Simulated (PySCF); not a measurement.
CH5AsF2Si, SMILES C[Si](F)(F)[AsH2]. Atoms are numbered in the order given.

```xyz
10

C      1.5391    -1.7981     0.0000
Si    -0.0657    -0.8633     0.0000
F     -0.9325    -1.3141    -1.2993
F     -0.9325    -1.3141     1.2993
As     0.0208     1.5015     0.0000
H      2.1336    -1.5491    -0.8927
H      1.3463    -2.8833     0.0000
H      2.1336    -1.5491     0.8927
H      1.0850     1.4805     1.1014
H      1.0850     1.4805    -1.1014
```

Geometry: B3LYP-D3(BJ)/def2-SVP. The structure was generated by enumeration, and PubChem lists no compound with its InChIKey, so it may never have been made.

Calculation: ωB97X/def2-TZVP (PySCF).

ESP charges are fitted to the potential on shells at 1.4 to 2.0 van der Waals radii. Atomic charges (e):

```csv
atom,IAO,ESP fit,Mulliken,meta-Löwdin
C1,-0.77,(withheld),-0.48,-0.63
Si2,1.44,0.88,0.73,1.31
F3,-0.54,(withheld),-0.32,-0.51
F4,-0.54,(withheld),-0.32,-0.51
As5,-0.04,-0.17,-0.14,-0.08
H6,0.17,(withheld),0.14,0.14
H7,0.17,(withheld),0.15,0.14
H8,0.17,(withheld),0.14,0.14
H9,-0.03,0.04,0.05,0.00
H10,-0.03,0.04,0.05,0.00
```

Complete the blanks. (Estimate from the structure and the level; the computed values follow.)


- C1, ESP fit: -0.90
- F3, ESP fit: -0.30
- F4, ESP fit: -0.30
- H6, ESP fit: 0.22
- H7, ESP fit: 0.27
- H8, ESP fit: 0.22

Computed Mayer and Wiberg (Löwdin basis) orders of the bonds:
```
bond     Mayer  Wiberg
-------  -----  ------
C1–Si2    1.00    1.22
Si2–F3    1.08    1.67
Si2–F4    1.08    1.67
Si2–As5   1.06    1.28
C1–H6     0.94    0.90
C1–H7     0.94    0.89
C1–H8     0.94    0.90
As5–H9    0.95    0.97
As5–H10   0.95    0.97
```
